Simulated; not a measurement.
The program is run on RuSi (P2_13, 8 atoms in the cell), and the run fails. The aim is a self-consistent single point with DFT, PBE, plane waves, PAW files.

Cell that was meant: a = 4.8006 Å, b = 4.8006 Å, c = 4.8006 Å, α = 90.00°, β = 90.00°, γ = 90.00°.

Part of the input:

```yaml
  occupations:
    method: gaussian
    width: 0.01
  max_iter: 4
output:
  forces: true
  eigenvalues: true
```

Log, with long lists cut:

```
SCF iter   1: F=—  HF=-26066.939038 eV  |F-HF|=—  |Δ(HF+E_count)|=         —  Δρ=1.14e-1  dr2=1.71e1  ethr=3.10e-3  ⟨swp⟩=6.6  Hψ=4469  notcnv=0
all-band conjugate gradients solve this SCF's bands
preconditioner: auto → Resta (q_TF=auto, 2.585 Å⁻¹)
SCF iter   2: F=—  HF=-26063.590395 eV  |F-HF|=—  |Δ(HF+E_count)|=    3.35e0  Δρ=4.53e-2  dr2=2.16e0  ethr=3.10e-3  ⟨swp⟩=7.5  Hψ=8357  notcnv=0
SCF iter   3: F=—  HF=-26063.126938 eV  |F-HF|=—  |Δ(HF+E_count)|=   4.63e-1  Δρ=1.09e-2  dr2=8.66e-2  ethr=2.70e-3  ⟨swp⟩=6.9  Hψ=7578  notcnv=0
SCF iter   4: F=—  HF=-26063.113942 eV  |F-HF|=—  |Δ(HF+E_count)|=   1.30e-2  Δρ=1.53e-3  dr2=2.27e-3  ethr=1.08e-4  ⟨swp⟩=5.9  Hψ=7322  notcnv=0
Error: did not converge after 4 iterations: dr2 = 2.27e-3 (threshold 1.00e-7), under the density mixer `msr1`, which `scf.mixing.algorithm: auto` chose by the deck's other keys (type `scf.mixing.algorithm: msr1` to keep it); raise `scf.max_iter`, which need not help a stalled SCF, or adjust the mixing (`scf.mixing`) or, under a smearing, its width (`scf.occupations.width`, in either direction: another width is another result); this SCF holds its density and magnetisation to the symmetry operations that it keeps, and cannot end on a state that breaks one of them: if the state sought breaks one, re-run with `crystal.symmetry.detect: false`, without `crystal.symmetry.time_reversal: [...]
```

Find the mistake and give the fix.

The fault is an iteration limit that is too low. The loop is cut before its threshold is met, so whatever is printed at the end is not self-consistent. To fix it, raise the limit, or leave it to the default. The run ended unconverged after 4 iterations.

An input that runs soundly differs in these lines (not the only fix; some lines may just follow from the change or write a value another way):
```diff
-  max_iter: 4
```

With that input, the run converged in 8 iterations: free energy E − TS (on the zero of these files) -26063.1134 eV; top of the valence band (on the code's own zero) 16.75 eV; gap on the k-point mesh 0.24 eV; pressure -8.66 GPa; largest force (vector length) 0.203 eV/Å (DFT, PBE, plane waves, PAW files).

On the sound input: the starting cell has typed, rounded lattice constants, without a prior relaxation at this level. Its lattice was rescaled by a random factor within 2.5 % of one. Spin polarisation is off. With a pressure of about -9 GPa the cell is away from its equilibrium volume at this level. The program's pressure includes its estimate of the finite-basis (Pulay) stress.

Keys are those of the program.
